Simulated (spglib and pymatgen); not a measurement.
This cell was written in a non-standard basis with a shifted origin.

```
CELL_PARAMETERS angstrom
      6.76599     0.00000    -9.62620
      1.28562     0.00000    -9.62620
      0.00000     3.77995     0.00000
ATOMIC_POSITIONS crystal
  Se 0.48654 0.50166 0.53154
  Se 0.14097 0.20139 0.03154
  Se 0.26516 0.45415 0.03154
  Se 0.56828 0.77668 0.03154
  Se 0.78966 0.82419 0.53154
  Se 0.91385 0.07695 0.53154
  Zr 0.74186 0.07793 0.03154
  Zr 0.31296 0.20041 0.53154
```

Q: What is the symmetry of this crystal? Give space group, standard cell and sites.

A: Monoclinic, point group 2/m, Pearson symbol mP8; the primitive cell holds 8 atoms. Sites, in one of the equivalent choices of origin:

Space group P2₁/m (No. 11); a = 5.4804 Å, b = 3.7799 Å, c = 9.7117 Å, α = 90.00°, β = 97.61°, γ = 90.00°

| atom | site | symmetry | x | y | z |
|---|---|---|---|---|---|
| Zr | 2e | m | 0.2855 | 0.2500 | 0.6532 |
| Se | 2e | m | 0.8864 | 0.2500 | 0.1758 |
| Se | 2e | m | 0.4591 | 0.2500 | 0.1784 |
| Se | 2e | m | 0.2377 | 0.7500 | 0.4473 |

The structure is the DFT-relaxed one (GGA, GGA+U or r2SCAN) of Materials Project entry mp-1683. Analysis: spglib and pymatgen, 0.01 Å.
